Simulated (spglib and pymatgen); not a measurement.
Data:

```yaml
crystal:
  lattice:
    - [4.16687, 0.00000, 0.00000]
    - [0.00000, 4.16687, 0.00000]
    - [0.00000, 0.00000, 8.34157]
  atoms:
    - { symbol: Sr, position: [0.00000, 0.00000, 0.50000] }
    - { symbol: La, position: [0.00000, 0.00000, 0.00000] }
    - { symbol: B, position: [0.20137, 0.50000, 0.24928] }
    - { symbol: B, position: [0.79863, 0.50000, 0.75072] }
    - { symbol: B, position: [0.50000, 0.20137, 0.24928] }
    - { symbol: B, position: [0.50000, 0.79863, 0.75072] }
    - { symbol: B, position: [0.79863, 0.50000, 0.24928] }
    - { symbol: B, position: [0.20137, 0.50000, 0.75072] }
    - { symbol: B, position: [0.50000, 0.79863, 0.24928] }
    - { symbol: B, position: [0.50000, 0.20137, 0.75072] }
    - { symbol: B, position: [0.50000, 0.50000, 0.39880] }
    - { symbol: B, position: [0.50000, 0.50000, 0.60120] }
    - { symbol: B, position: [0.50000, 0.50000, 0.89986] }
    - { symbol: B, position: [0.50000, 0.50000, 0.10014] }
```

Q: Find the space group, the conventional cell and the occupied Wyckoff positions.

A: Tetragonal, point group 4/mmm, Pearson symbol tP14; the primitive cell holds 14 atoms. Sites, in one of the equivalent choices of origin:

Space group P4/mmm (No. 123); a = b = 4.1669 Å, c = 8.3416 Å, α = β = γ = 90.00°

```csv
atom,site,symmetry,x,y,z
Sr,1b,4/mmm,0.0000,0.0000,0.5000
La,1a,4/mmm,0.0000,0.0000,0.0000
B,8t,.m.,0.2014,0.5000,0.2493
B,2h,4mm,0.5000,0.5000,0.3988
B,2h,4mm,0.5000,0.5000,0.1001
```

The structure is the DFT-relaxed one (GGA, GGA+U or r2SCAN) of Materials Project entry mp-1218188. Worked out with spglib and pymatgen to 0.01 Å.
